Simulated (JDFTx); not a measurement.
An input for JDFTx (a modified build) (SrMg(110), linear PCM (GLSSA13), water, 2 M NaF; bohr, hartree) and the course of its log:

```
lattice \
  7.9185571745 0.0000000000 0.0000000000 \
  0.0000000000 11.1985309418 0.0000000000 \
  0.0000000000 0.0000000000 47.0541805032
coords-type Lattice
ion Mg 0.0000000000 0.5000000000 -0.1735319139 0
ion Mg 0.0000000000 0.0000000000 -0.0594980660 0
ion Mg 0.0000000000 0.5000000000 0.0594980660 0
ion Mg 0.0000000000 0.0000000000 0.1735319139 0
ion Sr 0.5000000000 0.0000000000 -0.1793988391 0
ion Sr 0.5000000000 0.5000000000 -0.0594980660 0
ion Sr 0.5000000000 0.0000000000 0.0594980660 0
ion Sr 0.5000000000 0.5000000000 0.1793988391 0
ion-species pseudo/mg_pbe_v1.4.upf
ion-species pseudo/sr_pbe_v1.upf
elec-cutoff 20 100
elec-ex-corr gga-PBE
coulomb-interaction Slab 001
coulomb-truncation-embed 0 0 0
kpoint-folding 6 4 1
elec-smearing Fermi 0.01
elec-n-bands 55
electronic-scf nIterations 100 energyDiffThreshold 1e-08
fluid LinearPCM
pcm-variant GLSSA13
fluid-solvent H2O
fluid-cation Na+ 2
fluid-anion F- 2
fluid-minimize nIterations 400 knormThreshold 1e-12
wavefunction read vac.wfns
elec-initial-eigenvals vac.eigenvals
dump-name f0.$VAR
dump End State Ecomponents EigStats BandEigs Forces ElecDensity IonicPositions Fillings Kpoints Dtot FluidDebug BoundCharge FluidDensity
```

```
[one cycle in 5 is shown, and the last three; fluid-solver lines are left out]
	FillingsUpdate:  mu: -0.088655082  nElectrons: 80.000000
SCF: Cycle:  0   F: -374.066630179097217   dF: -1.039e-02   |Residual|: 1.502e-02   |deigs|: 2.045e-03
	FillingsUpdate:  mu: -0.063083112  nElectrons: 80.000000
SCF: Cycle:  5   F: -374.074693584625379   dF: -9.091e-04   |Residual|: 3.284e-03   |deigs|: 1.191e-03
	FillingsUpdate:  mu: -0.050592199  nElectrons: 80.000000
SCF: Cycle: 10   F: -374.068756674897543   dF: +4.870e-03   |Residual|: 7.102e-03   |deigs|: 4.960e-03
	FillingsUpdate:  mu: -0.061051978  nElectrons: 80.000000
SCF: Cycle: 15   F: -374.075954086346769   dF: +6.628e-05   |Residual|: 1.219e-03   |deigs|: 2.046e-03
	FillingsUpdate:  mu: -0.062495960  nElectrons: 80.000000
SCF: Cycle: 20   F: -374.076266263314949   dF: +7.660e-06   |Residual|: 1.405e-03   |deigs|: 5.287e-04
	FillingsUpdate:  mu: -0.062609678  nElectrons: 80.000000
SCF: Cycle: 25   F: -374.076350473750665   dF: -4.314e-05   |Residual|: 6.808e-04   |deigs|: 3.332e-04
	FillingsUpdate:  mu: -0.062960322  nElectrons: 80.000000
SCF: Cycle: 30   F: -374.076105043867187   dF: -1.218e-04   |Residual|: 2.429e-03   |deigs|: 1.868e-04
	FillingsUpdate:  mu: -0.065386907  nElectrons: 80.000000
SCF: Cycle: 35   F: -374.076590006502784   dF: -5.929e-04   |Residual|: 1.111e-03   |deigs|: 5.397e-03
	FillingsUpdate:  mu: -0.065829800  nElectrons: 80.000000
SCF: Cycle: 40   F: -374.076743055790871   dF: -7.176e-05   |Residual|: 1.155e-03   |deigs|: 7.119e-04
	FillingsUpdate:  mu: -0.064340301  nElectrons: 80.000000
SCF: Cycle: 45   F: -374.076548672402680   dF: +8.708e-05   |Residual|: 1.645e-03   |deigs|: 1.425e-03
	FillingsUpdate:  mu: -0.065010538  nElectrons: 80.000000
SCF: Cycle: 50   F: -374.076637668076216   dF: -1.225e-06   |Residual|: 1.063e-03   |deigs|: 5.139e-04
	FillingsUpdate:  mu: -0.066277033  nElectrons: 80.000000
SCF: Cycle: 55   F: -374.076507562324139   dF: +2.289e-04   |Residual|: 2.294e-03   |deigs|: 1.374e-03
	FillingsUpdate:  mu: -0.066789771  nElectrons: 80.000000
SCF: Cycle: 60   F: -374.076945934729792   dF: -3.232e-05   |Residual|: 1.376e-03   |deigs|: 1.720e-04
	FillingsUpdate:  mu: -0.067980294  nElectrons: 80.000000
SCF: Cycle: 65   F: -374.077126326388850   dF: -3.140e-05   |Residual|: 4.193e-04   |deigs|: 4.413e-04
	FillingsUpdate:  mu: -0.068243323  nElectrons: 80.000000
SCF: Cycle: 70   F: -374.077147494474389   dF: -1.121e-05   |Residual|: 1.489e-04   |deigs|: 2.783e-04
	FillingsUpdate:  mu: -0.068244135  nElectrons: 80.000000
SCF: Cycle: 75   F: -374.077149529330541   dF: -1.024e-06   |Residual|: 9.213e-05   |deigs|: 3.152e-05
	FillingsUpdate:  mu: -0.068232026  nElectrons: 80.000000
SCF: Cycle: 80   F: -374.077149707690637   dF: +1.812e-07   |Residual|: 4.879e-05   |deigs|: 9.085e-06
	FillingsUpdate:  mu: -0.068206846  nElectrons: 80.000000
SCF: Cycle: 85   F: -374.077150123256899   dF: -1.254e-07   |Residual|: 3.366e-05   |deigs|: 2.248e-05
	FillingsUpdate:  mu: -0.068173783  nElectrons: 80.000000
SCF: Cycle: 90   F: -374.077150397966534   dF: -6.970e-08   |Residual|: 1.132e-05   |deigs|: 7.403e-06
	FillingsUpdate:  mu: -0.068170472  nElectrons: 80.000000
SCF: Cycle: 95   F: -374.077150404687359   dF: +3.189e-10   |Residual|: 1.511e-05   |deigs|: 3.589e-06
	FillingsUpdate:  mu: -0.068172506  nElectrons: 80.000000
SCF: Cycle: 97   F: -374.077150405395912   dF: -4.777e-08   |Residual|: 1.187e-05   |deigs|: 3.541e-06
	FillingsUpdate:  mu: -0.068168843  nElectrons: 80.000000
SCF: Cycle: 98   F: -374.077150418565338   dF: -1.317e-08   |Residual|: 9.500e-06   |deigs|: 5.080e-06
	FillingsUpdate:  mu: -0.068166160  nElectrons: 80.000000
SCF: Cycle: 99   F: -374.077150368806144   dF: +4.976e-08   |Residual|: 1.161e-05   |deigs|: 6.705e-06
SCF: None of the convergence criteria satisfied after 100 iterations.
IonicMinimize: Iter:   0  F: -374.077150368806144  |grad|_K:  0.000e+00
IonicMinimize: Converged (|grad|_K<1.000000e-04).
```

This run gave no converged result. The loop ran out of cycles short of its threshold. It has stalled and not diverged: the last ten energies span 7e-08 Ha, so the total is near its end, but levels, forces and charges aren't shown converged.
